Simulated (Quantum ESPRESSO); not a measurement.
```xyz
10
Lattice="0.0000 4.2012 4.2012 4.2012 0.0000 4.2012 4.2012 4.2012 0.0000" Properties=species:S:1:pos:R:3 pbc="T T T"
Ba     6.3017     6.3017     6.3017
Ba     2.1006     2.1006     2.1006
Lu     4.2012     4.2012     4.2012
Nb     0.0000     0.0000     0.0000
O      4.2012     6.3438     4.2012
O      4.2012     2.0586     4.2012
O      2.0586     4.2012     4.2012
O      6.3438     4.2012     4.2012
O      4.2012     4.2012     6.3438
O      4.2012     4.2012     2.0586
```
The cell was made here from a computed Materials Project entry: O5 and its equivalents moved by 0.04 Å along (0.00, -1.00, 0.00), space group kept. The parent is Ba2LuNbO6 in Fm-3m; whether this form has been observed was not checked. Stability against distortions was not tested. The run has no spin polarisation.

A lattice sum over point charges, one formal value an element (Ba +2, Lu +3, Nb +5, O -2), with no Sternheimer factor, costs far less than a self-consistent run. Taken along the main axis of each site's self-consistent tensor, it gives:

| site | V along that axis, point charges (a.u.) |
|---|---|
| O (atoms 5, 6, 7, 8, 9, 10) | 0.176 |

How do the values of the PAW reconstruction of the field gradient on a scalar-relativistic PBE ground state (a modified build of Quantum ESPRESSO, JTH datasets) compare?


| site | Vzz, PAW (a.u.) | PAW over point charges |
|---|---|---|
| O | -0.041 | -0.2 |
Along that axis the sign differs on O.  Cores are frozen. Against all-electron runs on small test molecules, this scheme's |Vzz| missed by −2 to +6 % on O.
